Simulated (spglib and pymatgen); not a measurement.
RbRuF6 in R-3m

Space group R-3m, hexagonal axes (No. 166); a = b = 7.6842 Å, c = 7.5512 Å, α = β = 90.00°, γ = 120.00°

```json
[
 {"atom": "Rb", "site": "3b", "symmetry": "-3m", "x": "0.0000", "y": "0.0000", "z": "0.5000"},
 {"atom": "Ru", "site": "3a", "symmetry": "-3m", "x": "0.0000", "y": "0.0000", "z": "0.0000"},
 {"atom": "F", "site": "18h", "symmetry": ".m", "x": "0.1137", "y": "0.2274", "z": "0.1462"}
]
```

How many optical modes are there at Γ, of which symmetry, and which show in IR and Raman spectra?

Point group -3m, 8 atoms in the primitive cell, 24 modes. Γ = 2A1g + A2g + 3Eg + A1u + 4A2u + 5Eu. Acoustic: A2u + Eu. IR active: 3A2u + 4Eu. Raman active: 2A1g + 3Eg. Silent: A2g + A1u. (Labels as in phonopy's character tables, standard setting.)

Structure: Materials Project mp-8014, relaxed with DFT. Worked out with spglib and pymatgen to 0.01 Å.
